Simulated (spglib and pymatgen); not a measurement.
## Pr3AlC in Pm-3m

Space group Pm-3m (No. 221); a = 5.1373 Å, b = 5.1373 Å, c = 5.1373 Å, α = 90.00°, β = 90.00°, γ = 90.00°

```csv
atom,site,symmetry,x,y,z
Pr,3c,4/mm.m,0.0000,0.5000,0.5000
Al,1a,m-3m,0.0000,0.0000,0.0000
C,1b,m-3m,0.5000,0.5000,0.5000
```

Problem. Do the factor-group analysis of the Γ-point phonons.

Solution. Point group m-3m, 5 atoms in the primitive cell, 15 modes. Γ = 4T1u + T2u. Acoustic: T1u. IR active: 3T1u. Raman active: none. Silent: T2u. (Labels as in phonopy's character tables, standard setting.)

Structure: Materials Project mp-10039, relaxed with DFT. By spglib and pymatgen, symprec 0.01 Å.
